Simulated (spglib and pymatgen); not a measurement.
Simulated powder pattern, Cu Kα, λ = 1.54184 Å (kinematic, ideal powder, no thermal factors, no anomalous dispersion; the 14 strongest lines at most, above 1 %, up to 2θ = 90°):

```
2θ (°)  I/Imax (%)
------  ----------
13.12           65
18.88           35
24.50           65
24.72           77
25.37          100
26.95           48
27.47           42
30.08           75
30.68           31
34.29           32
35.02           37
35.04           27
35.66           29
37.10           35
```

Task: Pick the candidate that matches the pattern.
A. Ho2CuTe2(SO7)2, P-1 (No. 2), a = 5.2005 Å, b = 7.9387 Å, c = 8.1923 Å, α = 62.34°, β = 74.17°, γ = 85.30°
B. Gd2CuTe2(SO7)2, P-1 (No. 2), a = 5.2375 Å, b = 8.0219 Å, c = 8.2666 Å, α = 62.01°, β = 74.25°, γ = 85.33°
C. Ho2ZnTe2(SO7)2, P-1 (No. 2), a = 5.2820 Å, b = 7.8965 Å, c = 8.1548 Å, α = 63.94°, β = 73.38°, γ = 85.29°
D. Nd2CuTe2(SO7)2, P-1 (No. 2), a = 5.2201 Å, b = 8.0058 Å, c = 8.2989 Å, α = 61.81°, β = 74.14°, γ = 85.34°

Result: A, Ho2CuTe2(SO7)2, P-1 (No. 2), a = 5.2005 Å, b = 7.9387 Å, c = 8.1923 Å, α = 62.34°, β = 74.17°, γ = 85.30°

Other candidates: Gd2CuTe2(SO7)2, DFT-relaxed, Materials Project mp-1190515; Nd2CuTe2(SO7)2, DFT-relaxed, Materials Project mp-1190435; Ho2ZnTe2(SO7)2, DFT-relaxed, Materials Project mp-1190350.

The structure is the DFT-relaxed one (GGA, GGA+U or r2SCAN) of Materials Project entry mp-1190440. By spglib and pymatgen, symprec 0.01 Å.
